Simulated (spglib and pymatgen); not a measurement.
Space group Cmcm (No. 63); a = 5.423 Å, b = 8.087 Å, c = 7.164 Å, α = β = γ = 90.00°

```tsv
atom	site	symmetry	x	y	z
Tl	4a	2/m..	0.0000	0.0000	0.0000
P	4c	m2m	0.0000	0.3549	0.2500
O	8f	m..	0.0000	0.2580	0.0682
O	8g	..m	0.2337	0.4671	0.2500
```

How many optical modes are there at Γ, of which symmetry, and which show in IR and Raman spectra?

Point group mmm, 12 atoms in the primitive cell, 36 modes. Γ = 5Ag + 4B1g + 2B2g + 4B3g + 3Au + 6B1u + 7B2u + 5B3u. Acoustic: B1u + B2u + B3u. IR active: 5B1u + 6B2u + 4B3u. Raman active: 5Ag + 4B1g + 2B2g + 4B3g. Silent: 3Au. (Labels as in phonopy's character tables, standard setting.)

Coordinates from mp-13676 of the Materials Project (computed, not measured). By spglib and pymatgen, symprec 0.01 Å.
